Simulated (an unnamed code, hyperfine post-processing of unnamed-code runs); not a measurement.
# LiCrP3O9: paramagnetic NMR shifts, part 2 of 2

Wanted: contact shifts and dipolar anisotropies of 7Li, 31P and 17O in paramagnetic LiCrP3O9 at 320 K.

DFT, PBEsol+U, plane-wave PAW, default files, collinear spin, scalar-relativistic.

So far. Step 2 (Saturated spin state): Spin density in the ac plane at fractional y = 0.225, with atoms of P and O and Li within 0.2 Å of it.

## (3) Reversing single moments

Above the ordering point the moments are not free: their couplings set the Weiss constant, which scales every shift. Reversing one ion measures these couplings, and shows at once how much of each shift that ion sends.

The input, input.yaml:

```yaml
crystal:
  lattice:
    - [5.779524, -3.218494, 0.0]
    - [5.779524, 3.218494, 0.0]
    - [-0.560773, 0.0, 9.819787]
  atoms:
    - { symbol: Cr, position: [0.6626519232, 0.6702035196, 0.99913812], spin: -3.1 }
    - { symbol: Cr, position: [0.6702035196, 0.6626519232, 0.49913812], spin: 3.1 }
    - { symbol: P, position: [0.7339419281, 0.9991309045, 0.249667657] }
    - { symbol: P, position: [0.7713240954, 0.2538054583, 0.7539346597] }
    - { symbol: P, position: [0.9486909874, 0.2910023702, 0.2403079742] }
    - { symbol: P, position: [0.2538054583, 0.7713240954, 0.2539346597] }
    - { symbol: P, position: [0.9991309045, 0.7339419281, 0.749667657] }
    - { symbol: P, position: [0.2910023702, 0.9486909874, 0.7403079742] }
    - { symbol: O, position: [0.6428182298, 0.3266604294, 0.6191033114] }
    - { symbol: O, position: [0.668298782, 0.4163228471, 0.8751647051] }
    - { symbol: O, position: [0.8076793315, 0.0041903596, 0.7945442489] }
    - { symbol: O, position: [0.9282546026, 0.659065822, 0.6190739002] }
    - { symbol: O, position: [0.2245651326, 0.7502938095, 0.712174462] }
    - { symbol: O, position: [0.4053071204, 0.927247364, 0.8782198525] }
    - { symbol: O, position: [0.4163228471, 0.668298782, 0.3751647051] }
    - { symbol: O, position: [0.659065822, 0.9282546026, 0.1190739002] }
    - { symbol: O, position: [0.1914275638, 0.0395478036, 0.2364605535] }
    - { symbol: O, position: [0.7502938095, 0.2245651326, 0.212174462] }
    - { symbol: O, position: [0.0041903596, 0.8076793315, 0.2945442489] }
    - { symbol: O, position: [0.0395478036, 0.1914275638, 0.7364605535] }
    - { symbol: O, position: [0.927247364, 0.4053071204, 0.3782198525] }
    - { symbol: O, position: [0.0495170376, 0.5885344098, 0.8716005817] }
    - { symbol: O, position: [0.5885344098, 0.0495170376, 0.3716005817] }
    - { symbol: O, position: [0.4226150721, 0.9481777613, 0.6186099144] }
    - { symbol: O, position: [0.3266604294, 0.6428182298, 0.1191033114] }
    - { symbol: O, position: [0.9481777613, 0.4226150721, 0.1186099144] }
    - { symbol: Li, position: [0.2139709303, 0.4547564043, 0.0320020593] }
    - { symbol: Li, position: [0.4547564043, 0.2139709303, 0.5320020593] }
magnetization:
  spin_polarized: true
kpoints:
  mp_grid: { grid: [4, 4, 3] }
scf:
  lower_state_search: "off"
  occupations: { method: fermi_dirac, width: 0.02 }
hamiltonian:
  xc: pbesol
  hubbard: [{ species: Cr, l: d, u_eff: 3.7 }]
output:
  efg:
    contact_densities: true
    quadrupole_moments_barn: { Cr: -0.15, O: -0.02558, Li: -0.0401 }
  forces: false
```

Command:

```console
$ dft run input.yaml --threads 8 --pin off --max-ram 16384MiB --backend cpu --events-out ev --progress --plain --runs-dir out
```

What it wrote:

```text
[a pick of lines, long numbers rounded; other set-up, energy and force rows are left out]
[...]
atom   1  Cr V_zz =    -3.321707   η = 0.4440   by run symmetry: allowed   C_q = +12.0478 MHz
[...]
atom   2  Cr V_zz =    -3.321720   η = 0.4440   by run symmetry: allowed   C_q = +12.0478 MHz
[...]
atom   3  P  V_zz =    -6.949981   η = 0.8514   by run symmetry: allowed
[...]
atom   4  P  V_zz =    -7.201988   η = 0.8453   by run symmetry: allowed
[...]
atom   5  P  V_zz =    +6.132298   η = 0.9337   by run symmetry: allowed
[...]
atom   6  P  V_zz =    -7.201988   η = 0.8453   by run symmetry: allowed
[...]
atom   7  P  V_zz =    -6.949981   η = 0.8514   by run symmetry: allowed
[...]
atom   8  P  V_zz =    +6.132298   η = 0.9337   by run symmetry: allowed
[...]
atom   9  O  V_zz =    +7.822717   η = 0.4644   by run symmetry: allowed   C_q = -4.8385 MHz
[...]
atom  12  O  V_zz =    +9.578322   η = 0.2669   by run symmetry: allowed   C_q = -5.9244 MHz
[...]
atom  13  O  V_zz =   +13.550380   η = 0.4306   by run symmetry: allowed   C_q = -8.3812 MHz
[...]
atom  14  O  V_zz =    +9.169063   η = 0.2691   by run symmetry: allowed   C_q = -5.6713 MHz
[...]
atom  15  O  V_zz =    +9.599675   η = 0.3403   by run symmetry: allowed   C_q = -5.9376 MHz
[...]
atom  16  O  V_zz =    +9.578321   η = 0.2669   by run symmetry: allowed   C_q = -5.9244 MHz
[...]
atom  23  O  V_zz =    +8.286478   η = 0.4526   by run symmetry: allowed   C_q = -5.1254 MHz
[...]
atom  24  O  V_zz =    +9.176767   η = 0.6559   by run symmetry: allowed   C_q = -5.6760 MHz
[...]
atom  25  O  V_zz =    +7.822717   η = 0.4644   by run symmetry: allowed   C_q = -4.8385 MHz
[...]
atom  26  O  V_zz =    +9.176766   η = 0.6559   by run symmetry: allowed   C_q = -5.6760 MHz
[...]
atom  27  Li V_zz =    +0.217958   η = 0.5570   by run symmetry: allowed   C_q = -0.2113 MHz
[...]
atom  28  Li V_zz =    +0.217958   η = 0.5570   by run symmetry: allowed   C_q = -0.2113 MHz
[...]
Occupation matrices written to <dir>
```

Run time: 41 s. Hardware: 8 threads of Arm Neoverse V2, shared host; peak memory 3.1 GiB.

The parallel state has -21650.5711 eV at zero smearing. Each flip reverses one ion with all its periodic images. It gives an energy and, by half the change of the contact field, the share of that set of ions in each shift at 320 K (ppm; atoms of one site can get unlike shares):

| atom reversed | energy (eV) | change (meV) | Li | P(1) | P(2) | P(3) | O(1) | O(2) | O(3) |
| --- | --- | --- | --- | --- | --- | --- | --- | --- | --- |
| Cr1 | -21650.5706 | 0.6 | 19 / 55 | 657 / 1180 | 922 / 1270 | 2410 / 3070 | 297 / 8710 | -9610 / 105 | 200 / 1270 |

In mean-field theory Θ = ΔE (S + 1) / (6 S k_B): Θ = 2 K. Couplings between an ion and its own images are missing, but in this cell they lie beyond the nearest magnetic neighbours. Θ = 0 is used for the shifts.

## (4) Cost against result

Spin transfer to the ligands hangs on how far the functional delocalises the open shell, so other levels show how much the fields depend on it.

Contact fields (T) with all moments parallel; times on 8 threads of Arm Neoverse V2, shared host. Each level takes the cutoff that its files ask for.

| level | moment (μB) | time | Li | P(1) | P(2) | P(3) | O(1) | O(2) |
| --- | --- | --- | --- | --- | --- | --- | --- | --- |
| PBEsol +U Cr 3.7 eV | 8.00 | 37 s | 0.0176 | 0.438 | 0.522 | 1.30 | 2.15 | -2.26 |
| r2SCAN | 8.00 | 60 s | 0.0202 | 0.715 | 0.805 | 1.68 | 3.23 | -1.08 |
| PBEsol | 8.00 | 25 s | 0.0338 | 0.893 | 0.959 | 1.94 | 3.08 | -1.77 |

## (5) From fields to shifts

The shift is δ = B · g μB (S + 1) / (3 k_B (T − Θ)) with g = 2; at 320 K and Θ = 0 K one tesla gives 4198 ppm. The anisotropy is a sum over point dipoles on the Cr ions, scaled alike; on atoms bound to Cr, spin in their own p shell adds an anisotropy that this leaves out.

| site | nucleus | δ_iso (ppm) | reduced anisotropy (ppm) | asymmetry |
| --- | --- | --- | --- | --- |
| Li | 7Li | 74 | 995 | 0.38 |
| P(1) | 31P | 1840 | -712 | 0.45 |
| P(2) | 31P | 2190 | -683 | 0.40 |
| P(3) | 31P | 5480 | -832 | 0.14 |
| O(1) | 17O | 9010 | 1560 | 0.29 |
| O(2) | 17O | -9510 | 3660 | 0.14 |
| O(3) | 17O | 1470 | -517 | 0.97 |
| O(4) | 17O | -9750 | 3640 | 0.13 |
| O(5) | 17O | 1640 | -628 | 0.71 |
| O(6) | 17O | -7630 | 3520 | 0.16 |
| O(7) | 17O | 329 | -614 | 0.71 |
| O(8) | 17O | 9160 | 1450 | 0.31 |
| O(9) | 17O | -5700 | 3280 | 0.17 |

The reduced anisotropy is δ_zz − δ_iso, with zz the principal value farthest from δ_iso. The Weiss constant adds its own doubt: exchange couplings from semilocal functionals with a U can miss even their sign, and a Θ lower by 100 K would lower every shift by 24 %.

7Li MAS at 4.7 T (77.8 MHz), 62.5 kHz, 320 K; contact and dipolar shift alone, no orbital or quadrupolar part; lines under 1.5 % of the strongest are left out. NMR lines, with heights relative to the strongest:

| position (ppm) | label | intensity |
| --- | --- | --- |
| -729.6 | Li -1 | 13 |
| 73.9 | Li centre | 100 |
| 877.5 | Li +1 | 10 |
| 1681.1 | Li +2 | 2.7 |

31P MAS at 4.7 T (81.1 MHz), 62.5 kHz, 320 K; contact and dipolar shift alone, no orbital or quadrupolar part; lines under 1.5 % of the strongest are left out. Lines of the NMR spectrum (strongest = 100):

| position (ppm) | label | intensity |
| --- | --- | --- |
| 1068.7 | P(1) -1 | 5.7 |
| 1420.9 | P(2) -1 | 5.1 |
| 1839.5 | P(1) centre | 99 |
| 2191.7 | P(2) centre | 100 |
| 2610.4 | P(1) +1 | 6.9 |
| 2962.5 | P(2) +1 | 6.3 |
| 3936.2 | P(3) -2 | 1.8 |
| 4707.1 | P(3) -1 | 6.7 |
| 5477.9 | P(3) centre | 95 |
| 6248.7 | P(3) +1 | 9.1 |

## (6) Summary of results

```json
{
 "spin of Cr": "2.00",
 "Weiss constant, mean field (rough, not used)": "2 K",
 "7Li contact shift at 320 K, Θ = 0 K": "74 ppm",
 "31P contact shift at 320 K, Θ = 0 K": "1840, 2190, 5480 ppm"
}
```

What this shows: At 320 K the Cr moments shift 7Li on Li by 74 ppm, 31P on P(1) by 1840 ppm, 31P on P(2) by 2190 ppm, 31P on P(3) by 5480 ppm, 17O on O(1) by 9010 ppm and 17O on O(2) by -9510 ppm, scaled with a pure Curie law. No measured Weiss constant is at hand, and the one from single flips is too rough to scale with, so the shifts are given for a pure Curie law; each 30 K of Θ would move them by about 9 %. Over the levels shown that keep the moment, the field at Li runs from 0.0176 T (PBEsol +U Cr 3.7 eV) to 0.0338 T (PBEsol). 1 further run of this session (trial settings, or flips that did not finish) is not shown. All this holds only well above the ordering temperature and the strongest exchange, neither of which is computed. The orbital (chemical) shift and the pseudocontact shift from g anisotropy are not included. For anions bound to the magnetic ion the point-dipole anisotropy lacks the spin in their own p orbitals, and their lines are broad and relax fast. The dipole sum is for a spherical crystallite; bulk susceptibility, which broadens real lines, and quadrupolar couplings are left out.

[Logs are printed without paths, hosts, clocks, repeated set-up lines and the standing remarks that a program may print on its own settings, such as how far it seeks lower states.]

[Hosts, paths, dates, database ids (printed as entryN), source tags and the programs' standing remarks are cut or masked in the printed files.]
